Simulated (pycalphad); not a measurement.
CALPHAD calculation (pycalphad, COST 507 light-alloy database (1999)), 1 atm. These are 1990s assessments: newer ones move some temperatures and phases. Not assessed as a whole: an extrapolation from subsystems, which can miss ternary compounds. Diffusion is slow at the low end, where real alloys seldom reach equilibrium.

# Mg-0.19Cu-0.58Al-0.52Zn (at.%): equilibrium cooling sequence

```tsv
T (K)	phases above	phases below
914.0	liquid	hcp + liquid
767.7	hcp + liquid	hcp + LAVES_C15 + liquid
761.8	hcp + LAVES_C15 + liquid	hcp + LAVES_C15
640.5	hcp + LAVES_C15	hcp + LAVES_C15 + LAVES_C36
635.4	hcp + LAVES_C15 + LAVES_C36	hcp + LAVES_C36
440.6	hcp + LAVES_C36	hcp + LAVES_C36 + QPHASE
438.1	hcp + LAVES_C36 + QPHASE	hcp + LAVES_C14
435.9	hcp + LAVES_C14	hcp + LAVES_C36 + QPHASE
431.5	hcp + LAVES_C36 + QPHASE	hcp + LAVES_C14 + QPHASE
429.5	hcp + LAVES_C14 + QPHASE	hcp + LAVES_C36 + QPHASE
402.2	hcp + LAVES_C36 + QPHASE	hcp + LAVES_C36 + MGZN + QPHASE
397.3	hcp + LAVES_C36 + MGZN + QPHASE	hcp + MGZN + QPHASE
```

Changes were sought between steps of 25 K, so a narrower field can be missed.

Database names, with the compositions (at.%) that they take in these runs: LAVES_C15: Cu 39 Mg 33 Al 23-25 Zn 3; LAVES_C36: Zn 5-49 Mg 33 Cu 14-33 Al 4-32; QPHASE: Al 44 Mg 38 Cu 19; MGZN: Zn 46-49 Mg 48 Cu 2-6 Al 0.
